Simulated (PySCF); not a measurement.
Job for PySCF: D3(BJ) and D4 dispersion corrections on CH6AsBr (a complex), monomers drawn apart or pushed together.

```python
from pyscf import gto
from pyscf.dispersion import dftd3, dftd4

mol = gto.M(
    atom='''
    As   -0.16200513    0.17629576   -0.31535778
    H    -1.20082346   -0.91808891   -0.51505773
    H     0.96449427   -0.83068732   -0.13223707
    H     0.09795560    0.29750990   -1.81486621
    C    -1.01395476    0.92680750    4.02565024
    Br   -0.85364382   -1.01390630    3.81479944
    H    -0.84883121    1.36966130    3.04948421
    H    -0.25944642    1.24135455    4.73799851
    H    -2.01300475    1.13400060    4.39258667
    ''',
    basis='def2-svp',
    charge=0, spin=0, verbose=0, max_memory=1800)
d3, d4 = {}, {}
for xc in ['hf', 'pbe', 'blyp', 'revpbe', 'tpss', 'r2scan', 'b3lyp', 'pbe0', 'bhlyp', 'camb3lyp', 'b2plyp']:
    d3[xc] = float(dftd3.DFTD3Dispersion(mol, xc=xc, version='d3bj', atm=False).get_dispersion()['energy'])
    print(f'D3(BJ) {xc:10s} {d3[xc]:14.8f} Eh')
for xc in ['hf', 'pbe', 'blyp', 'revpbe', 'tpss', 'r2scan', 'b3lyp', 'pbe0', 'bhlyp', 'camb3lyp', 'b2plyp']:
    d4[xc] = float(dftd4.DFTD4Dispersion(mol, xc={'camb3lyp': 'cam-b3lyp'}.get(xc, xc), atm=True).get_dispersion()['energy'])
    print(f'D4     {xc:10s} {d4[xc]:14.8f} Eh')
```

The log:

```
D3(BJ) hf            -0.04139350 Eh
D3(BJ) pbe           -0.00512382 Eh
D3(BJ) blyp          -0.01110126 Eh
D3(BJ) revpbe        -0.01266746 Eh
D3(BJ) tpss          -0.00663283 Eh
D3(BJ) r2scan        -0.00157784 Eh
D3(BJ) b3lyp         -0.00910615 Eh
D3(BJ) pbe0          -0.00461845 Eh
D3(BJ) bhlyp         -0.00720531 Eh
D3(BJ) camb3lyp      -0.00449017 Eh
D3(BJ) b2plyp        -0.00436088 Eh
D4     hf            -0.01560795 Eh
D4     pbe           -0.00459151 Eh
D4     blyp          -0.00989511 Eh
D4     revpbe        -0.01361619 Eh
D4     tpss          -0.00620421 Eh
D4     r2scan        -0.00124021 Eh
D4     b3lyp         -0.00736860 Eh
D4     pbe0          -0.00398503 Eh
D4     bhlyp         -0.00574057 Eh
D4     camb3lyp      -0.00412450 Eh
D4     b2plyp        -0.00327407 Eh
```

The run finished.

Cost: about 0.04 core-seconds (a rough figure).
